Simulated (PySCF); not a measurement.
Input file for PySCF: R-B3LYP/6-31G* on C4H11N (SMILES CCCCN).

```python
from pyscf import gto, scf, dft, mp
from pyscf.data.elements import chemcore

mol = gto.M(
    atom='''
    C    -2.24161877   -0.53080516    0.01417342
    C    -0.86245343   -0.15577713   -0.51966369
    C     0.06078132    0.39939902    0.56211847
    C     1.46469911    0.73391662    0.06791617
    N     2.16813418   -0.47271684   -0.37626887
    H    -2.16781282   -1.30361086    0.78362279
    H    -2.88627432   -0.91420537   -0.77900639
    H    -2.74260866    0.33152360    0.46197686
    H    -0.38757441   -1.02421790   -0.97950863
    H    -0.96675550    0.59194123   -1.31323246
    H    -0.38150489    1.30253777    0.99546172
    H     0.13657193   -0.32378893    1.38385219
    H     1.39237466    1.40905188   -0.78982738
    H     1.99978317    1.28170541    0.85733440
    H     2.34745768   -1.08511949    0.41199458
    H     3.06680075   -0.23983389   -0.78094315
    ''',
    basis='6-31g*',
    cart=True,
    charge=0, spin=0, verbose=3, max_memory=1800)
mf = dft.RKS(mol, xc='b3lyp')
mf.conv_tol = 1e-8
mf.max_cycle = 100
mf.kernel()
if not mf.converged:
    mf = mf.newton().run(mf.mo_coeff, mf.mo_occ)
```

It printed:

```
converged SCF energy = -213.796934186638
```

Self-consistency was reached.

Cost: about 8 core-seconds (a rough figure).
